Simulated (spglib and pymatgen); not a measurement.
# SiBr₂: one structure

This cell was written in a non-standard basis with a shifted origin.

```xyz
36
Lattice="-13.9609 -3.9522 2.1031 0.9075 18.1184 -4.5042 -13.9121 3.8908 -5.1230" Properties=species:S:1:pos:R:3 pbc="T T T"
Br    -7.7123    10.6057    -3.3005
Br   -16.6509    15.1571    -4.4781
Br   -14.4552     6.8376    -5.1665
Br   -14.8051     2.9788    -4.2539
Br    -0.6421    12.8513    -3.2498
Br   -20.9504     2.7468    -2.3113
Br   -19.0139    16.6713    -7.1395
Br   -13.5245    13.7573    -5.7165
Br   -18.8039    11.8510    -5.9779
Br   -10.3923    13.8389    -3.5122
Br   -12.0922     5.3234    -2.5052
Br   -16.5519     5.2526    -1.2719
Br   -17.5815     8.2374    -3.9282
Br    -6.8268    18.4562    -6.0847
Br   -17.2085     0.8974    -0.8865
Br    -7.1676    14.6247    -5.0606
Br    -3.3773    15.9191    -4.1380
Br    -6.8016     4.2650    -1.0095
Br   -13.8167     2.1848    -0.3837
Br   -23.9384     7.3700    -4.5840
Br   -24.2792     3.5385    -3.5600
Br    -9.4817     7.4982    -1.2212
Br   -12.3022    10.1437    -3.6668
Br   -10.1556    19.2479    -7.3333
Si   -15.2933    12.1243    -2.8764
Si   -14.4322     9.9428    -3.0909
Si   -15.5359    13.2992    -4.9049
Si    -9.9082     5.6864    -2.4185
Si    -8.2504    14.2881    -3.1599
Si   -15.5702     8.6955    -4.7397
Si    -8.9700     1.8332    -2.6358
Si   -23.0436     2.0430    -2.5046
Si   -16.6738    12.0519    -6.5537
Si    -8.9436     3.8158    -1.3617
Si   -21.1978    16.3083    -7.2262
Si    -1.9007     5.9796    -1.6453
```

**Question.** Determine the space group and list the independent atoms.

**Answer.** Monoclinic, point group 2/m, Pearson symbol mS72; the primitive cell holds 36 atoms. Sites, in one of the equivalent choices of origin:

Space group C2/c (No. 15); a = 18.6920 Å, b = 10.2729 Å, c = 14.6611 Å, α = γ = 90.00°, β = 110.00°

```json
[
 {"atom": "Si", "site": "8f", "symmetry": "1", "x": "0.3450", "y": "0.1025", "z": "0.0779"},
 {"atom": "Si", "site": "8f", "symmetry": "1", "x": "0.2171", "y": "0.0386", "z": "0.0042"},
 {"atom": "Si", "site": "8f", "symmetry": "1", "x": "0.3730", "y": "0.2954", "z": "0.0094"},
 {"atom": "Br", "site": "8f", "symmetry": "1", "x": "0.3634", "y": "0.1358", "z": "0.2336"},
 {"atom": "Br", "site": "8f", "symmetry": "1", "x": "0.1953", "y": "0.1245", "z": "0.5898"},
 {"atom": "Br", "site": "8f", "symmetry": "1", "x": "0.2009", "y": "0.0214", "z": "0.3532"},
 {"atom": "Br", "site": "8f", "symmetry": "1", "x": "0.1270", "y": "0.2551", "z": "0.1376"},
 {"atom": "Br", "site": "8f", "symmetry": "1", "x": "0.4855", "y": "0.3699", "z": "0.1009"},
 {"atom": "Br", "site": "8f", "symmetry": "1", "x": "0.0798", "y": "0.4446", "z": "0.4386"}
]
```

Coordinates from mp-1195825 of the Materials Project (computed, not measured). (spglib and pymatgen; tolerance 0.01 Å.)
